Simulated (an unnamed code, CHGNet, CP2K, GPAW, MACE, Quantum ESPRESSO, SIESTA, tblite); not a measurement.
# BaH9IO5 (P-1) (64 atoms) in GPAW, part 2 of 2

Aim: run BaH9IO5 (P-1) (64 atoms) in GPAW and see how near its forces come to a plane-wave reference.

Program: GPAW 26.7.0; the method stands at each step. Banners, paths, timers and routine set-up lines are dropped from the logs unmarked, and long logs keep their key lines alone; longer cuts are marked.

So far. Step 3 (RPBE, LCAO dzp, h 0.18 Å): Against the first run (32 %), the force difference from the reference is 27 %; another functional landing nearer a PBE reference means that errors partly cancel. Step 4 (PBE, LCAO szp(dzp), h 0.18 Å): Against the first run (32 %), the force difference from the reference is 113 %, with 424 basis functions against 608: the smaller basis costs accuracy.

### 5. PBE, LCAO dzp, h 0.18 Å, other mixer settings

Method: Kohn-Sham DFT, PBE, PAW, atomic orbitals (dzp).

File run.py:

```python
import numpy as np
from ase.io import read
from gpaw import GPAW, FermiDirac, Mixer

atoms = read("structure.xyz")
atoms.calc = GPAW(
    mode="lcao",
    basis="dzp",
    h=0.18,
    xc="PBE",
    kpts={"size": (1, 1, 1), "gamma": True},
    occupations=FermiDirac(0.05),
    mixer=Mixer(0.1, 5, 50),
    maxiter=200,
    symmetry={"point_group": False},
    txt="gpaw.txt",
)
energy = atoms.get_potential_energy(force_consistent=True)
forces = atoms.get_forces()
print(f"energy {energy:.6f} eV")
print("forces (eV/A)")
for i, (a, f) in enumerate(zip(atoms, forces)):
    print(f"{i:4d} {a.symbol:2s} {f[0]:10.5f} {f[1]:10.5f} {f[2]:10.5f}")
print(f"Fermi level {atoms.calc.get_fermi_level():.4f} eV")
for k in range(len(atoms.calc.get_ibz_k_points())):
    for s in range(atoms.calc.get_number_of_spins()):
        e = atoms.calc.get_eigenvalues(kpt=k, spin=s)
        n = np.searchsorted(e, atoms.calc.get_fermi_level())
        print(f"k {k} spin {s} levels about the Fermi level:", np.round(e[max(n - 6, 0):n], 4).tolist(), "|", np.round(e[n:n + 6], 4).tolist())
```

File structure.xyz:

```xyz
64
Lattice="12.56200 0.00000 0.00000 -0.13646 8.05984 0.00000 -2.35585 -0.10649 7.76792" Properties=species:S:1:pos:R:3 pbc="T T T"
[... 64 atom lines left out: the same atoms as in the first run ...]
```

Run with:

```bash
$ OMP_NUM_THREADS=1 python run.py > output.txt
```

Log:

```text
energy -298.925569 eV
forces (eV/A)
   0 Ba    0.10887    0.17034    0.29697
   1 Ba   -0.31898    0.13296    0.20742
   2 H     1.10514    0.01762    2.27057
   3 H    -1.20284    0.21158   -3.00131
   4 H     0.53968    1.27103   -0.08974
   5 H    -0.17636   -0.91290   -0.23566
   6 H     1.20664   -0.08400    1.30720
   7 H    -1.05469    0.67920   -1.33586
   8 H    -1.63815   -0.04304    1.71447
   9 H    -0.07751   -0.48096    0.11675
  10 H     0.60382   -0.03307   -0.11665
  11 H     0.73151   -0.37526   -0.38592
[...]
59 O    -0.23620    1.69091   -0.03366
  60 O     1.75221   -1.44839    1.22631
  61 O     2.04421   -1.87496    2.60078
  62 O    -0.32660   -1.77245    0.12995
  63 O     1.01729   -2.72641   -0.33266
Fermi level 3.2102 eV
k 0 spin 0 levels about the Fermi level: [0.8108, 0.9464, 0.9546, 1.0896, 1.3399, 1.4859] | [5.0733, 6.4862, 6.5839, 6.6917, 6.7891, 6.8139]
```

gpaw.txt:

```text
Input parameters:
  mode=LCAO(),
  basis={'default': 'dzp'},
  h=0.18,
  kpts=MonkhorstPack(size=(1, 1, 1), gamma=True),
  maxiter=200,
  mixer=Pulay(name='pulay', nmaxold=5, beta=0.1, weight=50, sigma=0.015, g_ss=None),
  occupations=Occupations(name='fermi-dirac', width=0.05, fixmagmom=False),
[... lines left out ...]
  Fermi-Dirac:
[... lines left out ...]
convergence criteria:
- Maximum [total energy] change in last 3 cyles: 0.0005 eV / valence electron
[... lines left out ...]
Converged in 13 steps
[... lines left out ...]
  Free energy:    -298.925569
[... lines left out ...]
Fermi level: 3.210
[... lines left out ...]
|          0 |       -24.774 |     2.000 |
|        ... |               |           |
|        104 |         0.730 |     2.000 |
|        105 |         0.764 |     2.000 |
[...]
|        119 |         6.912 |     0.000 |
|        ... |               |           |
|        138 |         8.832 |     0.000 |
Gap: 3.587 eV
Transition (v -> c):
  (s=0, k=0, n=111, [0.00, 0.00, 0.00]) -> (s=0, k=0, n=112, [0.00, 0.00, 0.00])
No difference between direct/indirect transitions
```

Compared with the plane-wave run:

```
r.m.s. force component                           : 1.582 eV/Å
r.m.s. difference of force components            : 421.6 meV/Å
longest difference of force vectors              : 1191 meV/Å
force difference over r.m.s. force               : 31.78 %
slope of forces against the reference's          : 1.161
correlation of force components                  : 0.9732
gap (highest filled to lowest empty level) : 3.587 eV
gap difference                                   : 0.0389 eV
energy less the same-level run's                 : 0 meV/atom
r.m.s. force difference from the same-level run  : 0.594 meV/Å
```

This run lies far from the reference in forces at the same functional.

Against the first run (32 %), the force difference from the reference is 32 % (13 SCF steps against 9): another solver or mixer reaches the same state.

### 6. PBE, LCAO sz(dzp), h 0.18 Å

Method: Kohn-Sham DFT, PBE, PAW, atomic orbitals (sz(dzp)).

run.py: that of step 5 with these lines changed.

```diff
@@ -2,3 +2,3 @@
 from ase.io import read
-from gpaw import GPAW, FermiDirac, Mixer
+from gpaw import GPAW, FermiDirac
 
@@ -7,3 +7,3 @@
     mode="lcao",
-    basis="dzp",
+    basis="sz(dzp)",
     h=0.18,
@@ -12,3 +12,2 @@
     occupations=FermiDirac(0.05),
-    mixer=Mixer(0.1, 5, 50),
     maxiter=200,
```

structure.xyz is that of step 5.

Log:

```text
energy -251.227205 eV
forces (eV/A)
   0 Ba   -0.10323   -0.31156    0.48244
   1 Ba   -0.23987    0.65649   -0.03491
   2 H     2.70257   -0.52774    6.10460
   3 H    -2.82685    1.26889   -6.75350
   4 H     2.00442    5.02294   -0.51480
   5 H    -1.76812   -4.43652    0.20220
[...]
61 O     3.61428   -5.34759    4.59778
  62 O    -2.47122    1.38153    0.87071
  63 O     3.21642   -6.25183   -0.85162
Fermi level 3.4318 eV
k 0 spin 0 levels about the Fermi level: [1.3029, 1.3951, 1.4332, 1.5378, 1.7963, 1.9568] | [5.7654, 7.1386, 7.2337, 7.5118, 7.6159, 7.704]
```

gpaw.txt:

```text
Input parameters:
  mode=LCAO(),
  basis={'default': 'sz(dzp)'},
  h=0.18,
  kpts=MonkhorstPack(size=(1, 1, 1), gamma=True),
  maxiter=200,
  occupations=Occupations(name='fermi-dirac', width=0.05, fixmagmom=False),
[... lines left out ...]
  Fermi-Dirac:
[... lines left out ...]
convergence criteria:
- Maximum [total energy] change in last 3 cyles: 0.0005 eV / valence electron
[... lines left out ...]
Converged in 9 steps
[... lines left out ...]
  Free energy:    -251.227205
[... lines left out ...]
Fermi level: 3.432
[... lines left out ...]
|        ... |               |           |
|        138 |        10.218 |     0.000 |
Gap: 3.809 eV
Transition (v -> c):
  (s=0, k=0, n=111, [0.00, 0.00, 0.00]) -> (s=0, k=0, n=112, [0.00, 0.00, 0.00])
No difference between direct/indirect transitions
```

Against the reference:

* r.m.s. force component: 3.476 eV/Å
* r.m.s. difference of force components: 2652 meV/Å
* longest difference of force vectors: 6146 meV/Å
* force difference over r.m.s. force: 199.9 %
* slope of forces against the reference's: 1.933
* correlation of force components: 0.7378
* gap (highest filled to lowest empty level): 3.809 eV
* gap difference: 0.2601 eV

This is a coarse setting, run to see what it loses.

Against the first run (32 %), the force difference from the reference is 200 %, with 184 basis functions against 608: the smaller basis costs accuracy.

### 7. Side by side

Differences are against the plane-wave reference, forces as r.m.s. over components; share is that over the reference's r.m.s. force, slope the least-squares factor from reference forces to these. Total energies of different programs have different zeros and aren't compared.

```
                                               run  Δ force, r.m.s. (meV/Å)  share (%)  slope  Δ gap (eV)  cores
                                         reference                        -          -      -           -      2
                      GPAW PBE, LCAO dzp, h 0.18 Å                      422       31.8  1.161      0.0392      1
                     GPAW RPBE, LCAO dzp, h 0.18 Å                      365       27.5  1.144       0.251      1
        GPAW PBE, LCAO szp(dzp), h 0.18 Å (coarse)                     1494        113  1.513       0.202      1
GPAW PBE, LCAO dzp, h 0.18 Å, other mixer settings                      422       31.8  1.161      0.0389      1
         GPAW PBE, LCAO sz(dzp), h 0.18 Å (coarse)                     2652        200  1.933       0.260      1
```

Rows marked coarse were listed beforehand as settings not expected to be converged; some can still land near the reference.

Within one program, basis, potentials and functional, energies share a zero. Each run against its twin at the usual cutoff or grid and solver:

```
                                               run                twin  Δ energy (meV/atom)  Δ force, r.m.s. (meV/Å)
GPAW PBE, LCAO dzp, h 0.18 Å, other mixer settings  LCAO dzp, h 0.18 Å                    0                    0.594
```

### 8. Results

```json
{
  "nearest in forces": "GPAW RPBE, LCAO dzp, h 0.18 Å, 27 %"
}
```

What this shows: The PBE runs in local orbitals, coarse settings apart, differ by 32 % in each run; basis, grid and potentials can all enter. Rows with another functional or a dispersion term differ by 27 % (GPAW RPBE, LCAO dzp, h 0.18 Å), which mixes the change of model with differences of basis and potentials. Runs with settings chosen to be coarse differ by 113 % (GPAW PBE, LCAO szp(dzp), h 0.18 Å) to 200 % (GPAW PBE, LCAO sz(dzp), h 0.18 Å), their programs' other errors included. Of the electronic-structure runs, GPAW RPBE, LCAO dzp, h 0.18 Å comes nearest, at 27 %. GPAW PBE, LCAO dzp, h 0.18 Å stiffens the forces by a factor of 1.16 while following their directions (correlation 0.973). At the same functional, gaps differ from the reference's 3.55 eV by between +0.04 and +0.26 eV. These are spacings on the run's k-points, which needn't hold the band edges. The published positions, changed by the recipe (random displacements or longer bonds to H), lie far from the minimum at this level of theory. The reference's pressure of 2.6 GPa belongs to a cell and atoms that aren't relaxed at this level. The electronic-structure runs sample only Γ, in a cell whose shortest periodic width is 8 Å. Spin–orbit coupling is left out, which matters for the levels of the heavy elements.

[Also dropped from logs without a mark: logging warnings of Python, and SIESTA's first energy breakdown and zero terms.]

[Logs are printed without paths, hosts, clocks, repeated set-up lines and the standing remarks that a program may print on its own settings, such as how far it seeks lower states.]

[Hosts, paths, dates, database ids (printed as entryN), source tags and the programs' standing remarks are cut or masked in the printed files.]

[This study's Quantum ESPRESSO runs used version 7.5.]
